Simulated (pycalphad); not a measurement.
## Effect of Al content in Zr-Al

Source of the numbers: pycalphad with the COST 507 light-alloy database (1999); pressure 1 atm. The database dates from 1999; later assessments differ in places, in temperatures and in the compounds included. Amounts are mole fractions of atoms. Diffusion is slow at the low end, where real alloys seldom reach equilibrium.

One of these alloys has its liquidus at 1770 K, its solidus at 1765 K, and holds AL4ZR5 0.68, ALZR 0.32 at 600 K. Which?
(A) Zr-15.4Al (at.%)
(B) Zr-3.85Al (at.%)
(C) Zr-46.2Al (at.%)
(D) Zr-30.8Al (at.%)
(E) Zr-11.55Al (at.%)

C, Zr-46.2Al (at.%). The others: Zr-3.85Al (at.%), liquidus 2080, solidus 1980; Zr-11.55Al (at.%), liquidus 1974, solidus 1817; Zr-15.4Al (at.%), liquidus 1910, solidus 1758; Zr-30.8Al (at.%), liquidus 1661, solidus 1649

Database names, with the compositions (at.%) that they take in these runs: AL4ZR5: Zr 56 Al 44; ALZR: Zr 50 Al 50.
